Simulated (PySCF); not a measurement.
Gas-phase reaction: 2 AlOF + 6 F → Al₂F₆ + 2 FO

Method: PySCF energies plus ideal-gas RRHO corrections (1 bar). 'Table' is the NASA 1993 thermochemical table (part measured, part estimated). After a fit of one offset per element over all species, the range-separated, M06-2X, PBE0/def2-QZVP and CCSD(T)/def2-TZVPP enthalpies, where run, lie to one side of the table for AlOF (+153 kJ/mol), Al₂F₆ (+36 kJ/mol): a fault of the table's entry, another state or a shared error of the levels is possible; this was not checked at source. S°(298 K) at PBE0/def2-TZVP differs from the NASA 1993 table for AlOF (+8 J/mol/K), Al₂F₆ (+7 J/mol/K); whether the harmonic model or the table's entry is off was not settled. † marks an energy on the PBE0/def2-TZVP geometry and frequencies. MP2 and CCSD(T) freeze the core. Open shells (unrestricted): F (multiplicity 2, electronic degeneracy 6), FO (multiplicity 2, electronic degeneracy 4); the rest are closed-shell singlets. Spin-orbit splitting is ignored; it lowers the true energy and changes the entropy of F, FO. B3LYP is the form with VWN-RPA correlation. For this reaction the table lies outside the span of B3LYP, M06-2X, MP2, PBE0, r2SCAN, ωB97M-V, ωB97X-V in their largest bases here; which side is off was not settled. MP2 isn't extrapolated to the basis-set limit; its ΔH°(298 K) is -1971.9 kJ in def2-SVP and -1988.2 kJ in def2-TZVPP. CCSD(T) isn't extrapolated to the basis-set limit. The harmonic model lacks anharmonicity and excited electronic states, which grow with temperature; levels with a mode under 35 cm⁻¹ are left out. Soft modes under 120 cm⁻¹ make the harmonic entropy rough for Al₂F₆. The table's entry may be an old estimate for AlOF, Al₂F₆, FO (not checked at source). Warning, large T1 diagnostic: AlOF (CCSD(T)/def2-SVP†).

ΔH° and ΔS° at 298 K: table -1729 kJ, -606 J/K; B3LYP/def2-TZVP† -1979 kJ, -626 J/K; CCSD(T)/def2-SVP† -1936 kJ, -626 J/K; MP2/def2-TZVPP† -1988 kJ, -626 J/K; PBE0/def2-QZVP† -1999 kJ, -626 J/K.

**Question.** With the heat capacities included, give log10 K at 500, 600, 1000, 2000, 2500 K for each.

**Answer.** 
| T (K) | table | B3LYP/def2-TZVP† | CCSD(T)/def2-SVP† | MP2/def2-TZVPP† | PBE0/def2-QZVP† |
|---|---|---|---|---|---|
| 500 | 148.8 | 173.9 | 169.5 | 174.9 | 176.1 |
| 600 | 118.6 | 139.4 | 135.7 | 140.2 | 141.2 |
| 1000 | 58.1 | 70.4 | 68.1 | 70.9 | 71.5 |
| 2000 | 12.8 | 18.7 | 17.5 | 18.9 | 19.2 |
| 2500 | 3.8 | 8.3 | 7.5 | 8.5 | 8.8 |
Ten kJ in ΔG° is worth 1.04 decades in K at 500 K and 0.21 at 2500 K. Holding ΔH° and ΔS° at their 298 K values would give 4.5 (table), 8.7 (B3LYP/def2-TZVP†), 7.8 (CCSD(T)/def2-SVP†) at 2500 K.
